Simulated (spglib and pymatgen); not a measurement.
# Ca$_{19}$In$_{8}$N$_{7}$ in Fm-3m

Space group Fm-3m (No. 225); a = b = c = 14.7042 Å, α = β = γ = 90.00°

| atom | site | symmetry | x | y | z |
|---|---|---|---|---|---|
| Ca | 48i | m.m2 | 0.1637 | 0.1637 | 0.5000 |
| Ca | 24e | 4m.m | 0.0000 | 0.0000 | 0.1663 |
| Ca | 4b | m-3m | 0.5000 | 0.5000 | 0.5000 |
| In | 32f | .3m | 0.1753 | 0.1753 | 0.1753 |
| N | 24e | 4m.m | 0.0000 | 0.0000 | 0.3259 |
| N | 4a | m-3m | 0.0000 | 0.0000 | 0.0000 |

How many optical modes are there at Γ, of which symmetry, and which show in IR and Raman spectra?

Point group m-3m, 34 atoms in the primitive cell, 102 modes. Γ = 4A1g + A2g + 5Eg + 5T1g + 6T2g + 2A2u + 2Eu + 11T1u + 5T2u. Acoustic: T1u. IR active: 10T1u. Raman active: 4A1g + 5Eg + 6T2g. Silent: A2g + 5T1g + 2A2u + 2Eu + 5T2u. (Labels as in phonopy's character tables, standard setting.)

Coordinates from mp-642331 of the Materials Project (computed, not measured). (spglib and pymatgen; tolerance 0.01 Å.)
